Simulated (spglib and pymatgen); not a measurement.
This cell was written in a non-standard basis with a shifted origin.

```
CELL_PARAMETERS angstrom
    -11.60919    -3.26506     3.51437
      0.63922    -5.87498    -3.34664
     11.34625     0.64795     1.02971
ATOMIC_POSITIONS crystal
  Ca 0.02971 0.95742 0.32532
  Ca 0.02971 0.45742 0.32532
  Ca 0.52971 0.95742 0.32532
  Ca 0.02231 0.20742 0.03845
  Ca 0.03711 0.70742 0.61219
  Ca 0.52231 0.70742 0.59739
  Ca 0.53711 0.20742 0.05325
  Ca 0.52971 0.45742 0.32532
  Ge 0.59927 0.70742 0.99090
  Ge 0.96015 0.70742 0.85178
  Ge 0.09927 0.20742 0.79886
  Ge 0.46015 0.20742 0.65974
  O  0.79317 0.20742 0.99594
  O  0.74582 0.50110 0.20508
  O  0.29317 0.70742 0.18162
  O  0.31360 0.41374 0.44556
  O  0.81360 0.50110 0.77286
  O  0.31360 0.00110 0.44556
  O  0.74213 0.70742 0.99153
  O  0.24213 0.20742 0.08395
  O  0.24582 0.00110 0.87778
  O  0.24582 0.41374 0.87778
  O  0.81360 0.91374 0.77286
  O  0.81729 0.70742 0.56669
  O  0.74582 0.91374 0.20508
  O  0.31729 0.20742 0.65911
  O  0.26625 0.70742 0.65470
  O  0.76625 0.20742 0.46902
```

### Question
What is the symmetry of this crystal? Give space group, standard cell and sites.

### Answer
Orthorhombic, point group mmm, Pearson symbol oP28; the primitive cell holds 28 atoms. Sites, in one of the equivalent choices of origin:

Space group Pnma (No. 62); a = 11.4113 Å, b = 6.7915 Å, c = 5.2504 Å, α = 90.00°, β = 90.00°, γ = 90.00°

| atom | site | symmetry | x | y | z |
|---|---|---|---|---|---|
| Ca | 4c | .m. | 0.2205 | 0.2500 | 0.5074 |
| Ca | 4a | -1 | 0.0000 | 0.0000 | 0.0000 |
| Ge | 4c | .m. | 0.4040 | 0.2500 | 0.0696 |
| O | 4c | .m. | 0.0462 | 0.2500 | 0.2876 |
| O | 8d | 1 | 0.3363 | 0.0437 | 0.2161 |
| O | 4c | .m. | 0.0928 | 0.7500 | 0.2365 |

Structure: Materials Project mp-560647, relaxed with DFT. (spglib and pymatgen; tolerance 0.01 Å.)
